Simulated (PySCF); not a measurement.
Gas-phase reaction: 3 SnCl₂ + C₂F₆ + 5 F = 3 SnF₃ + 2 CCl₃F

Method: PySCF energies plus ideal-gas RRHO corrections (1 bar). † marks an energy on the PBE0/def2-TZVP geometry and frequencies. MP2 and CCSD(T) freeze the core. Open shells (unrestricted): F (multiplicity 2, electronic degeneracy 6), SnF₃ (multiplicity 2); the rest are closed-shell singlets. Spin-orbit splitting is ignored; it lowers the true energy and changes the entropy of F. Sn: scalar-relativistic def2 core potential, no spin-orbit coupling. SnF₃: computed as isolated molecules; such fragments, hydroxides, amides, oligomers or adducts are transient or little studied in the gas. MP2 isn't extrapolated to the basis-set limit; its ΔH°(298 K) is -1047.6 kJ in def2-SVP and -1149.6 kJ in def2-TZVPP. CCSD(T) isn't extrapolated to the basis-set limit. The harmonic model lacks anharmonicity and excited electronic states, which grow with temperature; levels with a mode under 35 cm⁻¹ are left out. Internal rotation in C₂F₆ is treated as a harmonic vibration of one conformer, which makes the entropy rough. Soft modes under 120 cm⁻¹ make the harmonic entropy rough for SnCl₂.

ΔH° and ΔS° at 298 K: CCSD(T)/def2-SVP† -847 kJ, -485 J/K; M06-2X/def2-TZVP† -1134 kJ, -485 J/K; MP2/def2-TZVPP† -1150 kJ, -485 J/K; PBE/def2-TZVP† -1208 kJ, -485 J/K.

With the heat capacities included, give log10 K (1 bar) at 500, 800, 1000, 1200, 2500 K from CCSD(T)/def2-SVP†, M06-2X/def2-TZVP†, MP2/def2-TZVPP†, PBE/def2-TZVP†.


```csv
T (K),CCSD(T)/def2-SVP†,M06-2X/def2-TZVP†,MP2/def2-TZVPP†,PBE/def2-TZVP†
500,63.2,93.2,94.7,100.9
800,30.0,48.8,49.7,53.6
1000,19.0,34.0,34.8,37.8
1200,11.6,24.1,24.8,27.4
2500,-7.4,-1.4,-1.0,0.2
```
